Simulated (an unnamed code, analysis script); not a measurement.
# CrPdO2: E(q) by the generalised Bloch theorem, part 2 of 2

Spirals are solved in the crystal's own cell at each q. What do they say of the order in CrPdO2?

unnamed code; PBEsol, PAW set soft_1 (files made for PBE).

So far. Step 2 (Starting state): The run ends ferromagnetic, with a net moment of 2.79 μB a cell. With one Cr atom carrying the moment, parallel order of its images is forced by the cell, not found. Step 3 (Denser mesh): The run ends ferromagnetic, with a net moment of 2.84 μB a cell, against 2.79 μB on the first mesh.

**4. q = (0, 0, 0)**

Level of this step: unnamed-code DFT, spin spiral by the generalised Bloch theorem, no spin-orbit coupling; PBEsol, PAW set soft_1; PAW set soft_1 (unnamed code).

The reference is the same input at q = 0, so that basis and exchange-correlation form match those at other q. Every q is chosen so that q/2 is a mesh vector: every spiral then samples the k-points of q = 0, and much mesh noise cancels.

input.yaml

```yaml
crystal:
  lattice:
    - [1.4720562901, 0.8498920953, 6.0193976397]
    - [-1.4720562901, 0.8498920953, 6.0193976397]
    - [0.0, -1.6997841907, 6.0193976397]
  atoms:
    - { symbol: Cr, position: [0.5, 0.5, 0.5], spin: 2.29, spin_axis: [1.0, 0.0, 0.0] }
    - { symbol: Pd, position: [0.0, 0.0, 0.0] }
    - { symbol: O, position: [0.88867409, 0.88867409, 0.88867409] }
    - { symbol: O, position: [0.11132591, 0.11132591, 0.11132591] }
kpoints:
  mp_grid: { grid: [16, 16, 16] }
hamiltonian:
  xc: pbesol
  pseudopotentials: { kind: paw, paw: { folder: soft_1 }, xc_functional: pbe }
scf:
  occupations: { method: fermi_dirac, width: 0.05 }
  max_iter: 120
  convergence: { dr2_threshold: 1.0e-08 }
  lower_state_search: "off"
basis:
  ecutwfc: 420.0
magnetization:
  noncollinear: true
  spin_spiral: { q: [0.0, 0.0, 0.0] }
checkpoint:
  read: start
```

Started as:

```
> dft run input.yaml --threads 2 --pin off --max-ram 5632MiB --backend cpu --events-out ev --progress --plain --runs-dir out
```

Numbers of over 12 decimals in the logs are rounded to 6 here.

The log of the run:

```text
Warning: checkpoint.read: spin treatment differs: saved collinear, current noncollinear; the saved charge density seeds this run and the saved magnetisation is carried along the axis that this deck's starting moments share; the saved density holds an absolute magnetisation of 2.9e0 μB; saved orbitals and DFT+U occupations are not carried; the saved PAW projector densities are carried along that axis
Warning: checkpoint.read: magnetization.spin_spiral differs: saved none, current q = [0, 0, 0]; the saved state is no spin spiral's: the SCF starts from none of its orbitals and from its density, each atom's moment turned about z as a whole to its place on this deck's spiral. A spiral's own state at q: [0, 0, 0] serves better
[...]
Crystal: 4 atoms, lattice volume = 45.185 Å³
Basis set: ecut = 420 eV, 885 PW (Γ), FFT grids on a1−a2, a2, −a2+a3
Bands: 54, of which v1, the nominal top of the filled ones, is band 44 counted from 1 (43 counted from 0)
Symmetry: 12 space group operations
k-points: 417 of 4096
Spin spiral: q = (0, 0, 0) of the reciprocal vectors; moments are told in the frame that turns with it, a site's in that at the site
[...]
SCF iter   1: F=—  HF=-11377.941942 eV  |F-HF|=—  |Δ(HF+E_count)|=         —  Δρ=2.42e-3  dr2=3.63e-4  dr2_m=6.09e-4  ethr=7.92e-7  |M|=2.88e0 ∫|m|=2.95e0 μB  |m|>n=0.0e0 m-floor=0.0e0 τ_xc=1.3e-15 mc-row=0.0e0  β_m=0.30  ⟨swp⟩=3.0  Hψ=123977  notcnv=0
[...]
spin=Noncollinear: Kerker preconditioning applied to the charge; magnetization (m_x, m_y, m_z) channels mix plain (no charge-response kernel on spin).
SCF iter   2: F=—  HF=-11377.942037 eV  |F-HF|=—  |Δ(HF+E_count)|=   9.56e-5  Δρ=1.90e-3  dr2=9.10e-5  dr2_m=3.72e-4  ethr=7.92e-7  |M|=2.88e0 ∫|m|=2.95e0 μB  |m|>n=0.0e0 m-floor=0.0e0 τ_xc=1.3e-9 mc-row=0.0e0  β_m=0.65  ⟨swp⟩=1.0  Hψ=22518  notcnv=0
[...]
SCF iter   8: F=-11377.942193 eV  HF=-11377.942193 eV  |F-HF|=1.64e-10  |Δ(HF+E_count)|=   1.89e-8  Δρ=2.28e-6  dr2=1.53e-9  dr2_m=5.40e-10  ethr=2.27e-11  |M|=2.89e0 ∫|m|=2.96e0 μB  |m|>n=0.0e0 m-floor=0.0e0 τ_xc=1.8e-9 mc-row=0.0e0  ⟨swp⟩=2.0  Hψ=60620  notcnv=0
SCF 1 converged in 8 iterations: F = -11377.942193 eV  dr2 = 1.53e-9
[...]
SCF converged after 8 iterations
Magnetization: |M| = 2.8901 μB,  M = (+2.8901, -0.0000, +0.0000) μB
Absolute magnetization: 2.9596 μB (∫|m|, with the PAW one-centre terms)
  site 0: m = (+2.2937, -0.0000, +0.0000) μB, |m| = 2.2937 μB  (R = 0.81 Å)
  site 1: m = (+0.0399, +0.0000, +0.0000) μB, |m| = 0.0399 μB  (R = 0.83 Å)
  site 2: m = (+0.0052, +0.0000, +0.0000) μB, |m| = 0.0052 μB  (R = 0.81 Å)
  site 3: m = (+0.0052, +0.0000, +0.0000) μB, |m| = 0.0052 μB  (R = 0.81 Å)
Free energy (F): -11377.942193 eV
[...]
Internal energy: -11377.931209 eV  (E = F + TS)
E sigma→0 (E₀):  -11377.936701 eV
Entropy (-TS):   -0.010983 eV (-2.746 meV/atom)
Fermi energy:    13.490291 eV
[...]
```

Run time: 1.9 min. Hardware: 2 threads of Intel Xeon at 2.70GHz, shared host; peak memory 1.6 GiB.

The largest moment is 2.29 μB, against 2.29 μB in the collinear run.

**5. q = (0.25, 0.25, 0.25)**

Only q changes. The cell stays that of the crystal, since the generalised Bloch theorem carries the rotation from cell to cell.

Edit input.yaml of step 4 so:

```diff
@@ -24,3 +24,3 @@
   noncollinear: true
-  spin_spiral: { q: [0.0, 0.0, 0.0] }
+  spin_spiral: { q: [0.25, 0.25, 0.25] }
 checkpoint:
```

The log of the run:

```text
[...]
Crystal: 4 atoms, lattice volume = 45.185 Å³
Basis set: ecut = 420 eV, 885 PW (Γ), FFT grids on a1−a2, a2, −a2+a3
Bands: 54, of which v1, the nominal top of the filled ones, is band 44 counted from 1 (43 counted from 0)
Symmetry: 6 space group operations
k-points: 417 of 4096
[...]
SCF iter   8: F=-11377.951357 eV  HF=-11377.951357 eV  |F-HF|=7.13e-10  |Δ(HF+E_count)|=   6.19e-8  Δρ=3.50e-6  dr2=4.25e-9  dr2_m=1.15e-9  ethr=2.27e-11  |M|=2.83e0 ∫|m|=2.93e0 μB  |m|>n=0.0e0 m-floor=0.0e0 τ_xc=2.4e-3 mc-row=0.0e0  ⟨swp⟩=2.1  Hψ=63142  notcnv=0
SCF 1 converged in 8 iterations: F = -11377.951357 eV  dr2 = 4.25e-9
[...]
SCF converged after 8 iterations
Magnetization: |M| = 2.8281 μB,  M = (+2.8281, -0.0000, +0.0000) μB
Absolute magnetization: 2.9348 μB (∫|m|, with the PAW one-centre terms)
  site 0: m = (+2.2847, -0.0000, +0.0000) μB, |m| = 2.2847 μB  (R = 0.81 Å)
  site 1: m = (+0.0253, -0.0000, +0.0000) μB, |m| = 0.0253 μB  (R = 0.83 Å)
  site 2: m = (-0.0015, +0.0103, +0.0000) μB, |m| = 0.0104 μB  (R = 0.81 Å)
  site 3: m = (-0.0015, -0.0103, +0.0000) μB, |m| = 0.0104 μB  (R = 0.81 Å)
Free energy (F): -11377.951357 eV
[...]
Internal energy: -11377.943357 eV  (E = F + TS)
E sigma→0 (E₀):  -11377.947357 eV
Entropy (-TS):   -0.007999 eV (-2.000 meV/atom)
Fermi energy:    13.493207 eV
[...]
```

Elapsed: 2.3 min, on 2 threads; peak memory 1.6 GiB; 4.5 min of CPU time.

The energy of the cell lies 9.16 meV below that at q = 0, and the largest moment is 2.28 μB against 2.29 μB.

**6. q = (0.5, -0.125, 0.125)**

Edit input.yaml of step 5 so:

```diff
@@ -24,3 +24,3 @@
   noncollinear: true
-  spin_spiral: { q: [0.25, 0.25, 0.25] }
+  spin_spiral: { q: [0.5, -0.125, 0.125] }
 checkpoint:
```

The log of the run:

```text
[...]
Crystal: 4 atoms, lattice volume = 45.185 Å³
Basis set: ecut = 420 eV, 885 PW (Γ), FFT grids on a1−a2, a2, −a2+a3
Bands: 54, of which v1, the nominal top of the filled ones, is band 44 counted from 1 (43 counted from 0)
Symmetry: 1 space group operations
k-points: 2052 of 4096
[...]
site 1: m = (+0.0000, -0.0000, +0.0000) μB, |m| = 0.0000 μB  (R = 0.83 Å)
  site 2: m = (-0.0008, +0.0022, +0.0000) μB, |m| = 0.0023 μB  (R = 0.81 Å)
  site 3: m = (-0.0008, -0.0022, +0.0000) μB, |m| = 0.0023 μB  (R = 0.81 Å)
Free energy (F): -11378.002381 eV
[...]
Internal energy: -11377.999298 eV  (E = F + TS)
E sigma→0 (E₀):  -11378.000839 eV
Entropy (-TS):   -0.003083 eV (-0.771 meV/atom)
Fermi energy:    13.574031 eV
[...]
[key lines of the parts left out:]
SCF converged after 11 iterations
Magnetization: |M| = 2.3222 μB,  M = (+2.3222, +0.0000, +0.0000) μB
```

Run time: 13 min. Hardware: 2 threads; peak memory 5.2 GiB; 26 min of CPU time.

The energy of the cell lies 60.2 meV below that at q = 0, and the largest moment is 2.21 μB against 2.29 μB.

**7. q = (0.5, 0.5, 0.5)**

Edit input.yaml of step 6 so:

```diff
@@ -24,3 +24,3 @@
   noncollinear: true
-  spin_spiral: { q: [0.5, -0.125, 0.125] }
+  spin_spiral: { q: [0.5, 0.5, 0.5] }
 checkpoint:
```

The log of the run:

```text
[...]
Crystal: 4 atoms, lattice volume = 45.185 Å³
Basis set: ecut = 420 eV, 885 PW (Γ), FFT grids on a1−a2, a2, −a2+a3
Bands: 54, of which v1, the nominal top of the filled ones, is band 44 counted from 1 (43 counted from 0)
Symmetry: 6 space group operations
k-points: 417 of 4096
[...]
site 1: m = (+0.0000, -0.0000, +0.0000) μB, |m| = 0.0000 μB  (R = 0.83 Å)
  site 2: m = (-0.0108, +0.0062, +0.0000) μB, |m| = 0.0124 μB  (R = 0.81 Å)
  site 3: m = (-0.0108, -0.0062, +0.0000) μB, |m| = 0.0124 μB  (R = 0.81 Å)
Free energy (F): -11377.959324 eV
[...]
Internal energy: -11377.954112 eV  (E = F + TS)
E sigma→0 (E₀):  -11377.956718 eV
Entropy (-TS):   -0.005212 eV (-1.303 meV/atom)
Fermi energy:    13.519152 eV
[...]
[key lines of the parts left out:]
SCF converged after 11 iterations
Magnetization: |M| = 2.7125 μB,  M = (+2.7125, +0.0000, +0.0000) μB
```

The job ended after 2.7 min (2 threads; peak memory 1.7 GiB).

The energy of the cell lies 17.1 meV below that at q = 0, and the largest moment is 2.28 μB against 2.29 μB.

**8. q = (0.875, 0.125, 0.5)**

Edit input.yaml of step 7 so:

```diff
@@ -24,3 +24,3 @@
   noncollinear: true
-  spin_spiral: { q: [0.5, 0.5, 0.5] }
+  spin_spiral: { q: [0.875, 0.125, 0.5] }
 checkpoint:
```

The log of the run:

```text
[...]
Crystal: 4 atoms, lattice volume = 45.185 Å³
Basis set: ecut = 420 eV, 885 PW (Γ), FFT grids on a1−a2, a2, −a2+a3
Bands: 54, of which v1, the nominal top of the filled ones, is band 44 counted from 1 (43 counted from 0)
Symmetry: 1 space group operations
k-points: 2052 of 4096
[...]
site 1: m = (-0.0000, +0.0000, +0.0000) μB, |m| = 0.0000 μB  (R = 0.83 Å)
  site 2: m = (+0.0020, -0.0012, +0.0000) μB, |m| = 0.0023 μB  (R = 0.81 Å)
  site 3: m = (+0.0020, +0.0012, +0.0000) μB, |m| = 0.0023 μB  (R = 0.81 Å)
Free energy (F): -11378.002381 eV
[...]
Internal energy: -11377.999298 eV  (E = F + TS)
E sigma→0 (E₀):  -11378.000839 eV
Entropy (-TS):   -0.003084 eV (-0.771 meV/atom)
Fermi energy:    13.574015 eV
[...]
[key lines of the parts left out:]
SCF converged after 12 iterations
Magnetization: |M| = 2.1571 μB,  M = (+2.1571, +0.0000, +0.0000) μB
```

Elapsed: 16 min, on 2 threads; peak memory 5.3 GiB; 31 min of CPU time.

The energy of the cell lies 60.2 meV below that at q = 0, and the largest moment is 2.21 μB against 2.29 μB.

3 more runs differ from these in the same keys alone and are tabled below.

**9. Other settings**

A test of how the program answers to a changed input.

input.yaml, the sections that differ from step 8:

```yaml
crystal:
  lattice:
    - [1.4720562901, 0.8498920953, 6.0193976397]
    - [-1.4720562901, 0.8498920953, 6.0193976397]
    - [0.0, -1.6997841907, 6.0193976397]
  atoms:
    - { symbol: Cr, position: [0.5, 0.5, 0.5], spin: 2.29, spin_axis: [0, 0, 1] }
    - { symbol: Pd, position: [0.0, 0.0, 0.0] }
    - { symbol: O, position: [0.88867409, 0.88867409, 0.88867409] }
    - { symbol: O, position: [0.11132591, 0.11132591, 0.11132591] }
scf:
  occupations: { method: fermi_dirac, width: 0.05 }
  max_iter: 60
  convergence: { dr2_threshold: 1.0e-08 }
  lower_state_search: "off"
# kpoints, hamiltonian, basis, magnetization: as in step 8
# checkpoint: removed
```

Started as:

```
> dft run input.yaml --threads 4 --pin off --max-ram 11264MiB --backend cpu --events-out ev --progress --plain --runs-dir out
```

The log of the run:

```text
Error: inconsistent input (magnetization.spin_spiral, crystal.atoms[].spin_axis): no atom starts with a moment across z, which is what a spiral turns (a moment without a spin_axis starts along z); type a spin_axis across z, or at a slant to it for a cone
```

Run time: 0.05 s. Hardware: 4 threads; peak memory 0.045 GiB.

The run ended with an error.

The program's message: “Error: inconsistent input (magnetization.spin_spiral, crystal.atoms[].spin_axis): no atom starts with a moment across z, which is what a spiral turns (a moment without a spin_axis starts along z); typ …”

The change that led to it: crystal = "atoms' starts".

**10. A check at q = (0, 0.5, 0.5)**

A fit of Heisenberg shells to the path (below) puts its lowest state off the path, so that wavevector is run too.

Edit input.yaml of step 9 so:

```diff
@@ -6,3 +6,3 @@
   atoms:
-    - { symbol: Cr, position: [0.5, 0.5, 0.5], spin: 2.29, spin_axis: [0, 0, 1] }
+    - { symbol: Cr, position: [0.5, 0.5, 0.5], spin: 2.29, spin_axis: [1.0, 0.0, 0.0] }
     - { symbol: Pd, position: [0.0, 0.0, 0.0] }
@@ -17,3 +17,3 @@
   occupations: { method: fermi_dirac, width: 0.05 }
-  max_iter: 60
+  max_iter: 120
   convergence: { dr2_threshold: 1.0e-08 }
@@ -24,2 +24,4 @@
   noncollinear: true
-  spin_spiral: { q: [0.875, 0.125, 0.5] }
+  spin_spiral: { q: [0.0, 0.5, 0.5] }
+checkpoint:
+  read: start
```

The log of the run:

```text
[...]
Crystal: 4 atoms, lattice volume = 45.185 Å³
Basis set: ecut = 420 eV, 885 PW (Γ), FFT grids on a1−a2, a2, −a2+a3
Bands: 54, of which v1, the nominal top of the filled ones, is band 44 counted from 1 (43 counted from 0)
Symmetry: 2 space group operations
k-points: 1098 of 4096
[...]
site 1: m = (+0.0199, -0.0000, +0.0000) μB, |m| = 0.0199 μB  (R = 0.83 Å)
  site 2: m = (+0.0017, +0.0015, +0.0000) μB, |m| = 0.0023 μB  (R = 0.81 Å)
  site 3: m = (+0.0017, -0.0015, +0.0000) μB, |m| = 0.0023 μB  (R = 0.81 Å)
Free energy (F): -11377.995118 eV
[...]
Internal energy: -11377.992004 eV  (E = F + TS)
E sigma→0 (E₀):  -11377.993561 eV
Entropy (-TS):   -0.003114 eV (-0.778 meV/atom)
Fermi energy:    13.555186 eV
[...]
[key lines of the parts left out:]
SCF converged after 10 iterations
Magnetization: |M| = 2.3952 μB,  M = (+2.3952, +0.0000, +0.0000) μB
```

Elapsed: 3.2 min, on 4 threads; peak memory 3.9 GiB; 12 min of CPU time.

The energy lies -52.9 meV from that at q = 0.

**11. The spirals together**

```csv
q (reciprocal lattice),path length (1/Å),E(q) − E(0) (meV a magnetic atom),|m| Cr no. 1 (μB)
"(0, 0, 0)",0.000,0.00,2.29
"(0.25, 0.25, 0.25)",0.261,-9.16,2.28
"(0.5, 0.5, 0.5)",0.522,-17.13,2.28
"(0.625, 0.375, 0.5)",1.055,-33.80,2.25
"(0.75, 0.25, 0.5)",1.589,-55.32,2.22
"(0.875, 0.125, 0.5)",2.123,-60.19,2.21
"(0.5, -0.125, 0.125)",2.587,-60.19,2.21
"(0.5, 0, 0)",3.121,-60.47,2.21
```

**12. What came out**

| Quantity | Value |
| --- | --- |
| lowest point of the path | q = (0.5, 0, 0), -60.5 meV a magnetic atom from q = 0 |
| highest point | 0 meV a magnetic atom |

In words: The state at q = (0.5, 0, 0) lies 60.5 meV a magnetic atom below the ferromagnetic start, so that start is not the lowest state; a flat spiral with q made of halves, on one magnetic atom a cell, is a collinear order of a doubled cell. The moments change by at most 4 % from their size at q = 0, so they are nearly rigid. No spin model is given, since the independent points are too few for the number of shells that the script fitted. The 8 spiral runs took 63 min of wall time, added up. Without a U, semilocal functionals delocalise the d or f electrons of such compounds, which shrinks moments, overestimates superexchange, narrows or closes the gap and can change the order. Energies are free energies at a smearing of 0.05 eV, and with partly filled levels differences shift, at times strongly, as the smearing goes to zero. In doubt: the program's search for lower states was switched off, so a lower magnetic state than those reached may exist.

[Logs and program files are shortened in this print: banners, set-up blocks, solver, clock and traceback lines can be left out without a mark of their own.]

[Logs are printed without paths, hosts, clocks, repeated set-up lines and the standing remarks that a program may print on its own settings, such as how far it seeks lower states.]

[Hosts, paths, dates, database ids (printed as entryN), source tags and the programs' standing remarks are cut or masked in the printed files.]
